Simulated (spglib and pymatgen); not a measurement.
Simulated powder pattern, Cu Kα, λ = 1.54184 Å (kinematic, ideal powder, no thermal factors, no anomalous dispersion; the 14 strongest lines at most, above 1 %, up to 2θ = 90°):

```json
[
 {"2θ (°)": "15.66", "I/Imax (%)": "17"},
 {"2θ (°)": "27.14", "I/Imax (%)": "17"},
 {"2θ (°)": "28.15", "I/Imax (%)": "100"},
 {"2θ (°)": "35.21", "I/Imax (%)": "6.5"},
 {"2θ (°)": "36.95", "I/Imax (%)": "33"},
 {"2θ (°)": "38.61", "I/Imax (%)": "6.7"},
 {"2θ (°)": "43.30", "I/Imax (%)": "26"},
 {"2θ (°)": "43.42", "I/Imax (%)": "9.1"},
 {"2θ (°)": "48.59", "I/Imax (%)": "22"},
 {"2θ (°)": "51.86", "I/Imax (%)": "10"},
 {"2θ (°)": "52.45", "I/Imax (%)": "11"},
 {"2θ (°)": "58.20", "I/Imax (%)": "6.9"},
 {"2θ (°)": "70.29", "I/Imax (%)": "6.7"},
 {"2θ (°)": "73.31", "I/Imax (%)": "8.0"}
]
```

Q: Pick the candidate that matches the pattern.
A) NaScCl4, Pbcn (No. 60), a = 6.2048 Å, b = 15.5050 Å, c = 6.3751 Å, α = β = γ = 90.00°
B) Sc7NiBr12, R-3, hexagonal axes (No. 148), a = b = 13.9471 Å, c = 9.5213 Å, α = β = 90.00°, γ = 120.00°
C) Na3ScF6, P2₁/c (No. 14), a = 5.5181 Å, b = 5.7812 Å, c = 9.6395 Å, α = γ = 90.00°, β = 123.76°
D) Na3ScBr6, P-31c (No. 163), a = b = 7.2385 Å, c = 13.1410 Å, α = β = 90.00°, γ = 120.00°

A: D, Na3ScBr6, P-31c (No. 163), a = b = 7.2385 Å, c = 13.1410 Å, α = β = 90.00°, γ = 120.00°

Other candidates: NaScCl4, DFT-relaxed, Materials Project mp-29432; Na3ScF6, DFT-relaxed, Materials Project mp-4185; Sc7NiBr12, DFT-relaxed, Materials Project mp-1190159.

The structure is the DFT-relaxed one (GGA, GGA+U or r2SCAN) of Materials Project entry mp-29417. Worked out with spglib and pymatgen to 0.01 Å.
